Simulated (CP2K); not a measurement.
Band structure of HfPd₂ (P1, 3 atoms in the cell).

```yaml
crystal:
  lattice:
    - [4.97611, 0.00000, 0.00000]
    - [2.65402, 4.20926, 0.00000]
    - [-3.81507, -2.10463, 2.40364]
  atoms:
    - { symbol: Hf, position: [0.00233, 0.01040, 0.00589] }
    - { symbol: Pd, position: [0.34244, 0.33072, 0.99995] }
    - { symbol: Pd, position: [0.65523, 0.65888, 0.99415] }
```

Level of theory: PBEsol, GPW, DZVP-MOLOPT-SR-GTH basis, GTH-PBE potentials (GTH_POTENTIALS) (CP2K).

Settings: CUTOFF = 500 Ry; REL_CUTOFF = 60 Ry; SMEAR/METHOD = FERMI_DIRAC; ELECTRONIC_TEMPERATURE = 1160.45 K; KPOINTS/SCHEME = MONKHORST-PACK 6 6 8; GAMMA_CENTERED = T; XC_FUNCTIONAL = PBE:PBESOL; Hf/BASIS_SET = DZVP-MOLOPT-SR-GTH-q12; Hf/POTENTIAL = GTH-PBE-q12; Pd/BASIS_SET = DZVP-MOLOPT-SR-GTH-q18; Pd/POTENTIAL = GTH-PBE-q18; METHOD = GPW; EPS_DEFAULT = 1e-10; EXTRAPOLATION = USE_GUESS.

The starting cell comes from a database of computed structures (which also holds hypothetical and non-ambient phases and stackings), without a prior relaxation at this level. Its atoms were displaced at random from the sites of space group no. 139. Spin-orbit coupling is off. Spin polarisation is off. Values carry the incompleteness of an atom-centred basis. The potentials were made for another functional than the one used.

Levels in eV from the Fermi level, bands 21 to 26:
| point | 21 | 22 | 23 | 24 | 25 | 26 |
|---|---|---|---|---|---|---|
| Γ | -2.50 | -2.49 | -1.56 | -0.67 | 1.54 | 1.99 |
| X | -1.60 | -1.52 | -1.30 | -1.16 | 0.38 | 2.64 |
| Y | -1.78 | -1.59 | -1.35 | -1.11 | 0.71 | 2.70 |
| S | -1.65 | -1.35 | -1.06 | -0.86 | -0.11 | 2.09 |
| Z | -2.21 | -2.08 | -2.01 | -0.85 | 1.31 | 3.69 |
| S1 | -1.65 | -1.35 | -1.06 | -0.86 | -0.11 | 2.09 |
| N | -2.09 | -1.30 | -1.27 | -0.19 | 1.31 | 1.61 |
| P | -1.62 | -1.60 | -1.23 | -0.63 | -0.62 | 2.78 |
| Y1 | -1.78 | -1.59 | -1.35 | -1.11 | 0.70 | 2.72 |

Bands cross the Fermi level along this path, so the cell is metallic at this level.

Higher empty bands are left out: an atom-centred basis made for the valence describes them poorly.
